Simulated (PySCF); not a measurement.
C₂H₄F₂Si. Atoms are numbered in the order given.

```xyz
9

F      1.8264     0.9008    -1.0094
C      1.7415    -0.3223    -0.4537
C      0.6117    -0.7430     0.1166
Si    -0.9328     0.2991     0.1993
F     -2.0715    -0.6069     0.9398
H      2.6847    -0.8697    -0.5431
H      0.6245    -1.7499     0.5466
H     -1.4341     0.6523    -1.1514
H     -0.7290     1.5271     1.0066
```

Coordinates come from a TPSSh-D3(BJ)/def2-SVP optimisation. The structure was generated by enumeration; whether it is a known compound was not checked. The values are those of a single conformer.

All values below come from TPSSh-D3(BJ)/def2-SVP (PySCF 2.14.0).

Frequencies are harmonic and unscaled.

| mode | ν (cm⁻¹) | IR (km/mol) | Raman (Å⁴/amu) | depolarisation | moving atoms (share of kinetic energy) |
|---|---|---|---|---|---|
| 1 | 21 | 2.5 | 2.0 | 0.75 | F 49 %, Si 23 %, H 16 %, C 12 % |
| 2 | 115 | 3.4 | 0.9 | 0.45 | F 60 %, Si 20 %, C 13 % |
| 3 | 242 | 5.2 | 1.1 | 0.69 | F 62 %, Si 23 %, C 11 % |
| 4 | 325 | 7.2 | 8.6 | 0.75 | C 49 %, H 44 % |
| 5 | 599 | 3.9 | 8.1 | 0.31 | C 59 %, Si 18 %, F 14 %, H 10 % |
| 6 | 662 | 81.4 | 4.7 | 0.75 | H 64 %, Si 18 %, C 14 % |
| 7 | 732 | 0.2 | 15.0 | 0.75 | H 91 % |
| 8 | 767 | 68.4 | 5.2 | 0.37 | C 55 %, Si 17 %, H 15 %, F 12 % |
| 9 | 771 | 67.2 | 2.4 | 0.75 | H 76 %, C 18 % |
| 10 | 864 | 21.4 | 4.6 | 0.71 | F 53 %, H 24 %, Si 22 % |
| 11 | 939 | 291.7 | 14.1 | 0.42 | H 71 %, Si 18 % |
| 12 | 953 | 0.7 | 1.6 | 0.75 | H 74 %, C 26 % |
| 13 | 975 | 42.6 | 11.6 | 0.70 | H 85 % |
| 14 | 1031 | 161.4 | 7.9 | 0.50 | H 57 %, F 20 %, C 18 % |
| 15 | 1220 | 60.0 | 7.4 | 0.69 | H 51 %, C 31 %, F 17 % |
| 16 | 1367 | 5.2 | 4.3 | 0.70 | H 73 %, C 26 % |
| 17 | 1690 | 164.4 | 25.3 | 0.12 | C 93 % |
| 18 | 2281 | 120.9 | 125.8 | 0.22 | H 97 % |
| 19 | 2282 | 111.2 | 140.3 | 0.17 | H 97 % |
| 20 | 3177 | 3.4 | 71.5 | 0.69 | H 92 % |
| 21 | 3203 | 7.6 | 151.7 | 0.17 | H 91 %, C 9 % |
